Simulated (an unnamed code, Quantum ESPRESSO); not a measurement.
## One structure in several programs: BPt2 (P1, 6 atoms in the cell)

Self-consistent single point.

```yaml
crystal:
  lattice:
    - [2.92831, 0.00000, 0.00000]
    - [-1.46416, 2.53599, 0.00000]
    - [0.00000, 0.00000, 10.35722]
  atoms:
    - { symbol: B, position: [0.66624, 0.33274, 0.75111] }
    - { symbol: B, position: [0.33107, 0.66195, 0.24915] }
    - { symbol: Pt, position: [0.67433, 0.33732, 0.38615] }
    - { symbol: Pt, position: [0.32824, 0.67210, 0.61408] }
    - { symbol: Pt, position: [0.32639, 0.66283, 0.88384] }
    - { symbol: Pt, position: [0.67373, 0.33307, 0.11566] }
```

Shared settings, as the unnamed code writes them: kpoints.mp_grid.grid = 8 8 2; magnetization.spin_orbit = true; scf.occupations.method = fermi_dirac; scf.occupations.width = 0.136 eV. Potentials and cutoffs stand in the table.

```json
[
 {"code": "Quantum ESPRESSO", "model": "LDA (PZ), spin-orbit coupling, PSlibrary fully relativistic PAW (LDA) pseudopotentials", "pressure (GPa)": "-9.30", "largest force (eV/Å)": "0.450", "cutoff": "50 Ry"},
 {"code": "unnamed code", "model": "LDA (PW92) with spin-orbit coupling, PAW files made with PBE", "pressure (GPa)": "-11.01", "largest force (eV/Å)": "0.537", "cutoff": "420 eV"}
]
```

Size of the force on each atom (eV/Å): Sizes of forces hide their directions.

```csv
code,B1,B2,Pt3,Pt4,Pt5,Pt6
Quantum ESPRESSO,0.220,0.226,0.450,0.405,0.077,0.159
unnamed code,0.206,0.213,0.537,0.494,0.170,0.252
```

The spread over the programs that give each value: pressure within 1.71 GPa; largest force within 0.087 eV/Å.

The unnamed code's pressure is given at a fixed set of plane waves, as the other plane-wave codes print theirs; with its correction for the finite basis it is -10.76 GPa (the shift of 0.25 GPa shows how far the cutoff is from converged). The same LDA comes in different parametrisations, which differ slightly.

The starting cell comes from a database of computed structures (which also holds hypothetical and non-ambient phases and stackings), without a prior relaxation at this level. Its atoms were displaced at random from the sites of space group no. 194.

Keys are those of the unnamed code.
